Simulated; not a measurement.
One composition, many first guesses: Ga(Me)3(NH3). Multiplicity 1 throughout.

Atoms are numbered as in this geometry, which each start damages in one way:

```xyz
17

Ga    -0.2746     0.1410     0.2237
C      0.0028     2.1369    -0.1017
H      1.0127     2.3707    -0.4558
H     -0.1455     2.7095     0.8196
H     -0.7004     2.5358    -0.8391
C      0.4360    -0.6577     1.9599
H      1.4285    -0.2733     2.2148
H      0.5052    -1.7495     1.9203
H     -0.2174    -0.4167     2.8038
C     -1.8215    -0.7879    -0.7288
H     -2.7863    -0.4022    -0.3873
H     -1.8350    -1.8676    -0.5533
H     -1.7908    -0.6305    -1.8116
N      1.3573    -0.6735    -1.1097
H      1.3261    -1.6889    -1.0846
H      2.2772    -0.3741    -0.7997
H      1.2255    -0.3722    -2.0706
```
Charge 0, spin multiplicity 1.

The numbers are results of PBE0/def2-TZVP, restricted as run, not measurements.

|  | start | first stationary point | final structure | point group | ΔE (kcal/mol) |
|---|---|---|---|---|---|
| A | all coordinates scaled by 0.88 | minimum | same bonds | C3v | 0.0 |
| B | bond Ga1-C2 stretched by 1.4 A | minimum | same bonds | C3v | 0.0 |
| C | positions of C6 and N14 exchanged | minimum | same bonds | C3v | 0.0 |
| D | positions of C2 and N14 exchanged | minimum | same bonds | C3v | 0.0 |
| E | bond Ga1-C6 stretched by 1.4 A | minimum | same bonds | C3v | 0.0 |
| F | all coordinates scaled by 1.25 | minimum | same bonds | C3v | 0.0 |

ΔE is the electronic energy of the final structure above the lowest one found. Bonds are judged by distance (1.2 times the sum of covalent radii, 1.32 for bridging hydrogen, 1.5 where pieces are held stiffly; atoms across a flat four-ring of two O, N, S or halogen bridges, and doubly bridged s-block atoms, are not joined). An optimiser finds the nearest stationary point, so a lower structure may exist.
